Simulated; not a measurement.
# KMgH3 (Pm-3m): excitons and absorption by GW and BSE

Aim: the lowest excitons of KMgH3 (Pm-3m), their binding, and the absorption edge.

Method: G0W0 and the Bethe-Salpeter equation on LDA, plane waves, PAW.

## Step 1: The structure

It takes space group Pm-3m (No. 221, cubic). The conventional cell has a = 4.025 Å, b = 4.025 Å, c = 4.025 Å, α = 90.00°, β = 90.00°, γ = 90.00°. Nearest to K lie 12 H at 2.85 Å. Nearest to Mg lie 6 H at 2.01 Å. Nearest to H lie 2 Mg at 2.01 Å and 8 H at 2.85 Å and 4 K at 2.85 Å. Farther neighbours are not listed.

The cell and positions come from the Crystallography Open Database and are kept as given unless a step says otherwise. The default PAW set here is soft_2. Its files were made with PBE.

## Step 2: The shift of the conduction bands

Now the one-shot GW correction: screening in the RPA, then the self-energy of the levels asked for.

This step: G0W0 on LDA, plane waves, PAW.

File input.yaml:

```yaml
crystal:
  lattice:
    - [4.025, 0.0, 0.0]
    - [0.0, 4.025, 0.0]
    - [0.0, 0.0, 4.025]
  atoms:
    - { symbol: K, position: [0.0, 0.0, 0.0] }
    - { symbol: Mg, position: [0.5, 0.5, 0.5] }
    - { symbol: H, position: [0.0, 0.5, 0.5] }
    - { symbol: H, position: [0.5, 0.0, 0.5] }
    - { symbol: H, position: [0.5, 0.5, 0.0] }
kpoints:
  mp_grid: { grid: [4, 4, 4] }
hamiltonian:
  xc: lda
scf:
  occupations: { method: fixed }
gw:
  n_empty_bands: 418
  ecut_chi: 200.0
  qp_bands: [v2, c2]
  qp_kpoints: band_edges
  screening: { model: contour_deformation }
```

On the command line:

```sh
$ dft run input.yaml --threads 3 --pin off --max-ram 92160MiB --backend cuda --events-out ev --progress --plain --runs-dir out --devices 1 --max-vram 13GiB
```

Numbers of over 12 decimals in the logs are rounded to 6 here.

The program printed:

```text
GPUs: using 1 of 1 available (devices: 1).
Engine: dft, x86_64-unknown-linux-gnu
Pseudopotentials: kind: paw
Pseudopotential: K, paw, valence charge 9, recommended cutoff 420 eV (normal), K.paw
Pseudopotential: Mg, paw, valence charge 10, recommended cutoff 420 eV (normal), Mg.paw
Pseudopotential: H, paw, valence charge 1, recommended cutoff 420 eV (normal), H.paw
Functional definition: SPW92
  exchange = slater_x
  correlation = pw_c
device memory: the entry about to start is reckoned to put 0.5 GiB on a device that reports 52.0 GiB free (of which the cap on the GPU budget leaves the run 13.0 GiB)
GPU FFT provider: cuFFT
GPU libraries: cuBLAS 13.8.2, cuFFT 12.4.0, cuSOLVER 12.3.4
Crystal: 5 atoms, lattice volume = 65.208 Å³
Basis set: ecut = 420 eV, 1309 PW (Γ)
Bands: 16, of which v1, the nominal top of the filled ones, is band 11 counted from 1 (10 counted from 0)
Symmetry: 48 space group operations
Space group: Pm-3m (ITA 221), of the structure as read, at distance tolerance 4.0e-5 Å
k-points: 10 of 64
Non-local potential: K, projectors of the file, l = 0: 3, l = 1: 2, l = 2: 2
Non-local potential: Mg, projectors of the file, l = 0: 3, l = 1: 2, l = 2: 1
Non-local potential: H, projectors of the file, l = 0: 2, l = 1: 1
PAW form: soft (Blöchl's): semilocal exchange-correlation on the pseudo side does not see the compensation charge
PAW frozen core: K, regenerated for the run's functional, and the local potential with it (the file was generated under x = pbe(κ = 0.804, μ = 0.219515), c = pbe(β = 0.066725))
[...]
gw.qp_kpoints: band_edges: 7 of 10 stored k-points solved, in 1 pass; an edge of the gap read off the rows below is read off those points alone
    valence top: of the k-points left out ik 4 came nearest to being solved in a further pass, in band 11 (counted from 1, as in the quasiparticle table): it holds the edge there only if its correction is more favourable than any solved in that band by at least 0.849 eV; those differ by 0.070 eV
    conduction bottom: of the k-points left out ik 7 came nearest to being solved in a further pass, in band 12 (counted from 1, as in the quasiparticle table): it holds the edge there only if its correction is more favourable than any solved in that band by at least 1.834 eV; those differ by 0.300 eV
    ik  band        ε_KS         Σx   Σc(E_QP)       V_xc       Z   E_QP_lin       E_QP  E_QP is
     0    10      2.4810   -13.9904     1.8868   -10.6784  0.7631     1.0221     1.0558  root
     0    11      2.4810   -13.9904     1.8868   -10.6784  0.7631     1.0221     1.0558  root
     0    12      8.4659    -4.8888    -4.0533    -9.8045  0.7933     9.3401     9.3282  root
     0    13      8.4659    -4.8888    -4.0533    -9.8045  0.7933     9.3401     9.3282  root
     1    10      1.5448   -14.3132     2.1805   -10.7406  0.7541     0.1145     0.1527  root
     1    11      2.7071   -14.0955     1.8250   -10.8232  0.7646     1.2266     1.2599  root
     1    12      8.2559    -4.8110    -4.1094    -9.9117  0.7962     9.2626     9.2471  root
     1    13      8.2559    -4.8110    -4.1094    -9.9117  0.7962     9.2626     9.2471  root
[...]
9    10      0.8149   -14.5659     2.5334   -10.6111  0.7423    -0.6529    -0.6066  root
     9    11      0.8149   -14.5659     2.5334   -10.6111  0.7423    -0.6529    -0.6066  root
     9    12      5.0317    -5.8914    -3.5050   -10.2290  0.8070     5.8715     5.8642  root
     9    13      8.3310    -4.4530    -4.0479    -9.2929  0.7984     9.1332     9.1230  root
[key lines of the parts left out:]
SCF converged after 6 iterations
Free energy (F): -3446.284725 eV
Fermi energy:    2.974988 eV
```

Elapsed: 14 s, on 1 × NVIDIA H100 80GB HBM3 (shared by 6 runs) with 3 threads of AMD EPYC 7R13 (Zen 3), shared host; peak memory 1.4 GiB.

Numbers from this step:

| Item | Value |
| --- | --- |
| bands summed | 429 |
| RPA ε∞ on this mesh (eigenvalues) | 3.566, 3.566, 3.566 |
| plane waves in the screening matrix | 437 |
| q-points in the mesh | 64 |
| G0W0 gap on the mesh | 4.381 eV |
| k of the valence top | 0, 0, -0.5 |
| k of the conduction bottom | -0.5, -0.5, -0.5 |
| starting gap on the mesh | 2.057 eV |
| Z at the valence top | 0.7653 |
| Z at the conduction bottom | 0.8070 |
| least direct G0W0 gap on the computed points | 6.471 eV |

The gap on the mesh goes from 2.06 eV to 4.38 eV, a correction of +2.32 eV. Between the two edge states, bare exchange in place of the xc potential would open the gap by 7.62 eV, and correlation takes back 5.30 eV.

The least gap on the mesh changes by +2.324 eV and the levels at the start's least direct gap part by 2.254 eV; the latter is taken as a rigid shift (scissors) of the empty bands in the next step.

## Step 3: Excitons and spectrum

Optical absorption needs the electron-hole interaction, solved here in a basis of vertical transitions on the mesh. The screening is rebuilt for this mesh, statically, with 105 empty bands and 150 eV, which need not match the G0W0 run that gave the shift.

This step: Bethe-Salpeter equation with static RPA screening on LDA, plane waves, PAW.

input.yaml, the sections that differ from step 2:

```yaml
kpoints:
  mp_grid: { grid: [6, 6, 6] }
gw:
  n_empty_bands: 105
  ecut_chi: 150
  qp_bands: [v1, c1]
  qp_kpoints: []
  bse:
    transition_bands: [v3, c5]
    qp_source: scissors
    spin: both
    broadening: 0.15
    e_max: 12
    de: 0.1
    n_excitons: 12
    scissors: 2.254
# crystal, hamiltonian, scf: as in step 2
```

The program printed:

```text
GPUs: using 1 of 1 available (devices: 1).
[...]
GPU FFT provider: cuFFT
GPU libraries: cuBLAS 13.8.2, cuFFT 12.4.0, cuSOLVER 12.3.4
Crystal: 5 atoms, lattice volume = 65.208 Å³
Basis set: ecut = 420 eV, 1309 PW (Γ)
Bands: 16, of which v1, the nominal top of the filled ones, is band 11 counted from 1 (10 counted from 0)
[... 1 set-up line left out ...]
[...]
k-points: 20 of 216
[...]
GPU buffer pool allocated for 19683 grid points (all kernels)
[...]
SCF iter   1: F=—  HF=-3446.312404 eV  |F-HF|=—  |Δ(HF+E_count)|=         —  Δρ=1.16e-2  dr2=6.44e-2  ethr=1.77e-3  ⟨swp⟩=4.0  Hψ=1568  notcnv=0  defer=47
[...]
SCF iter   6: F=-3446.285156 eV  HF=-3446.285156 eV  |F-HF|=7.15e-10  |Δ(HF+E_count)|=   7.67e-8  Δρ=2.08e-6  dr2=3.46e-9  ethr=3.17e-10  ⟨swp⟩=6.7  Hψ=1439  notcnv=0
SCF 1 converged in 6 iterations: F = -3446.285156 eV  dr2 = 3.46e-9
[...]
NSCF: frozen V_eff on 20 k-points, pencils in batches of 32, up to order 64
[...]
NSCF: frozen V_eff on 20 k-points
G₀W₀ screening: q 1/20
[... further progress lines ...]
BSE kernel: spin channel 1/2
BSE solve: spin channel 1/2
BSE kernel: spin channel 2/2
BSE solve: spin channel 2/2
SCF converged after 6 iterations
Free energy (F): -3446.285156 eV
[...]
Internal energy: -3446.285156 eV  (E = F + TS)
E sigma→0 (E₀):  -3446.285156 eV
Fermi energy:    2.974645 eV
[...]
--- Band table (eV; the first three rows and the last of 20) ---
  k-point 0: bands = [... 7 lower, -9.4530, -2.6508, 2.4807, 2.4807, 8.4658, 8.4658, 8.4658, 10.8138, ... 1 higher]
  k-point 1: bands = [... 7 lower, -9.4476, -2.3831, 2.0352, 2.5896, 8.3631, 8.3631, 8.6227, 10.1055, ... 1 higher]
  k-point 2: bands = [... 7 lower, -9.4368, -1.6611, 0.9686, 2.8342, 8.1459, 8.1459, 8.9982, 9.3969, ... 1 higher]
  k-point 19: bands = [... 7 lower, -9.5973, 0.8146, 0.8146, 0.8146, 5.0316, 8.3310, 8.3310, 8.3310, ... 1 higher]
--- G₀W₀: static screening alone, 216 q-points, 105 empty bands' worth ---
[...]
no quasiparticle row is asked (gw.qp_kpoints: []): no self-energy is formed
--- BSE, the full Hamiltonian: transition bands 9..16 (1-based), QP source scissors Δ = 2.2540 eV, η = 0.1500 eV ---
  direct gap over the transition bands E_g = 6.4710 eV
  independent-particle ε₂ (isotropic): the first peak in photon energy that reaches 0.5 of the largest value on the photon grid stands at 7.2000 eV
  singlet: D = 3270 transitions (at most N_k N_v N_c = 216·3·7), matrices of 3.62 MB by symmetry, their asymmetry as assembled 4.78e-14
    solver: dense (3270 poles)
    ε₂ (isotropic): the first peak in photon energy that reaches 0.5 of the largest value on the photon grid stands at 6.2000 eV
    lowest excitons Ω (binding E_g − Ω): Ω1 = 5.9819 eV (0.4891 eV) Ω2 = 5.9819 eV (0.4891 eV) Ω3 = 5.9819 eV (0.4891 eV)
  triplet (exchange-off; dark — its exciton energies are the physical product): D = 3270 transitions (at most N_k N_v N_c = 216·3·7), matrices of 3.62 MB by symmetry, their asymmetry as assembled 4.78e-14
    solver: dense (3270 poles)
[...]
```

Wall time 15 s (1 × NVIDIA H100 80GB HBM3 (shared by 6 runs) with 3 threads); peak memory 1.4 GiB; 24 s of CPU time.

This step gave:

```
RPA ε∞ on this mesh (eigenvalues)                              : 3.543, 3.543, 3.543
lowest singlet exciton                                         : 5.982 eV
binding of the lowest state below the direct gap               : 0.4891 eV
first strong exciton (over a fiftieth of the strongest listed) : 5.982 eV
direct gap of the transition levels                            : 6.471 eV
transitions in the window                                      : 3270
lowest triplet exciton                                         : 5.710 eV
triplet binding                                                : 0.7606 eV
```

The binding is 1.0 times the screened Coulomb term of one mesh cell (0.48 eV), so it is not shown settled.

The lowest singlet stands at 5.982 eV, 0.489 eV under the least direct gap on its mesh.

Singlet. Exciton lines, with heights relative to the strongest:

| position (eV) | lines merged | label | weight, relative |
| --- | --- | --- | --- |
| 5.982 | 3 | binding 0.489 eV | 43 |
| 6.246 | 3 | binding 0.225 eV | 100 |
| 6.428 | 3 | binding 0.043 eV | 0.0 |
| 6.459 | 2 | binding 0.012 eV | 0.0 |
| 6.523 | 1 | 0.052 eV above the gap | 0.0 |

Labels count from the least direct gap. A state built on deeper or higher bands can be bound though it lies near or above that gap.

The ε₂ has structure finer than the step of the table below, so its rows give means over 0.5 eV, whole bins alone (the curve runs from 0 to 12 eV). Peaks (eV: height): BSE xx=yy=zz 6.20: 24.7; no interaction, no local fields xx=yy=zz 8.00: 10.6.

Lorentzian half-width 0.15 eV; transition window only. Limits: finite bands, cutoff and mesh; exciton not shown settled in the k mesh. The ε₂ by photon energy; means over each step:

| photon energy (eV) | BSE xx=yy=zz | no interaction, no local fields xx=yy=zz |
| --- | --- | --- |
| 0.5 | 0.00806 | 0.00414 |
| 1.0 | 0.0167 | 0.00849 |
| 1.5 | 0.0268 | 0.0133 |
| 2.0 | 0.0393 | 0.0188 |
| 2.5 | 0.0559 | 0.0254 |
| 3.0 | 0.0797 | 0.0337 |
| 3.5 | 0.117 | 0.0447 |
| 4.0 | 0.180 | 0.0600 |
| 4.5 | 0.309 | 0.0828 |
| 5.0 | 0.644 | 0.120 |
| 5.5 | 2.31 | 0.189 |
| 6.0 | 15.3 | 0.363 |
| 6.5 | 11.0 | 1.02 |
| 7.0 | 4.96 | 5.01 |
| 7.5 | 2.57 | 8.30 |
| 8.0 | 1.55 | 9.34 |
| 8.5 | 1.46 | 5.51 |
| 9.0 | 1.48 | 3.63 |
| 9.5 | 1.09 | 3.70 |
| 10.0 | 0.825 | 3.20 |
| 10.5 | 0.575 | 2.28 |
| 11.0 | 0.476 | 1.39 |
| 11.5 | 0.376 | 1.01 |

## Step 4: Results

| Property | Result |
| --- | --- |
| direct gap of the transition levels | 6.471 eV |
| lowest singlet exciton | 5.982 eV (not shown settled in the k mesh) |
| binding of the lowest state below the direct gap | 0.489 eV (not shown settled in the k mesh) |
| first strong exciton (over a fiftieth of the strongest listed) | 5.982 eV (not shown settled in the k mesh) |
| lowest triplet exciton | 5.710 eV (not shown settled in the k mesh) |
| BSE settings | 6×6×6 mesh, bands v3 to c5, scissors 2.254 eV, screening to 150 eV, broadening 0.15 eV |
| known limits | not at the basis limit; coarse k mesh |

What this shows: The lowest singlet lies at 5.982 eV, 0.489 eV below the direct gap of 6.471 eV and is bright. The lowest triplet lies 271 meV below the lowest singlet; electron-hole exchange lifts the singlet. Averaged over the axes and within the window, the tallest peak of ε₂ lies at 8.0 eV without the electron-hole interaction and at 6.2 eV with it (not always the same feature), and its height goes from 11 to 25; the share of the area under ε₂ that lies below the direct gap goes from 3 % (broadening alone) to 58 %. One cell of this mesh carries a screened Coulomb term of about 0.48 eV (Madelung constant of a cube times e² over ε∞ and the supercell's size), and the binding is 1.0 times that, so much of it may be the mesh's own, and it is not shown settled. A rigid shift treats all transitions alike. In the G0W0 table the openings from the upper filled bands to the empty bands at the same k run from +2.19 to +2.58 eV (median +2.29), where the shift is +2.25 eV, so peaks stand off by such differences. Screening is static and electronic alone, with no phonons, and the spectrum holds only transitions inside the band window. The 4×4×4 mesh is coarse for this cell (its supercell is 16 Å along the shortest edge). The RPA ε∞ on it, from the LDA start, is 3.57; such meshes misread the long-range screening, most where the gap is narrow. This is the ideal cubic cell; many perovskites, halides above all, are cubic only on average, and local tilts or off-centring can widen the gap.

[Paths, hosts, dates, memory and timing lines, banners, echoed tables and standing remarks are left out of the program output.]

[Logs are printed without paths, hosts, clocks, repeated set-up lines and the standing remarks that a program may print on its own settings, such as how far it seeks lower states.]

[Runs of the session that timed out or met a known fault of the program may be left out.]

[Cells called generated may have been cut or substituted from an entry of the Crystallography Open Database or the Materials Project.]

[Hosts, paths, dates, database ids (printed as entryN), source tags and the programs' standing remarks are cut or masked in the printed files.]
